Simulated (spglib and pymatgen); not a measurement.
Space group P2/m (No. 10); a = 5.897 Å, b = 3.420 Å, c = 6.028 Å, α = γ = 90.00°, β = 90.26°

```json
[
 {"atom": "Li", "site": "1d", "symmetry": "2/m", "x": "0.5000", "y": "0.0000", "z": "0.0000"},
 {"atom": "Cr", "site": "1f", "symmetry": "2/m", "x": "0.0000", "y": "0.5000", "z": "0.5000"},
 {"atom": "Cr", "site": "1g", "symmetry": "2/m", "x": "0.5000", "y": "0.0000", "z": "0.5000"},
 {"atom": "S", "site": "2m", "symmetry": "m", "x": "0.1676", "y": "0.0000", "z": "0.7220"},
 {"atom": "S", "site": "2n", "symmetry": "m", "x": "0.3329", "y": "0.5000", "z": "0.2754"}
]
```

Q: What layers does a cut along (010) meet, and what is the surface unit cell?

A: Surface mesh 5.897 Å × 6.028 Å, angle 90.3°, area 35.55 Å². The stacking repeats (up to a lateral shift) every 3.420 Å. Layers (atoms within 0.1 Å grouped), per mesh:

| layer | height (Å) | atoms | gap to next (Å) |
|---|---|---|---|
| 1 | 0.00 | Cr Li S2 | 1.71 |
| 2 | 1.71 | Cr S2 | 1.71 |

The structure is the DFT-relaxed one (GGA, GGA+U or r2SCAN) of Materials Project entry mp-1238817. Worked out with spglib and pymatgen to 0.01 Å.
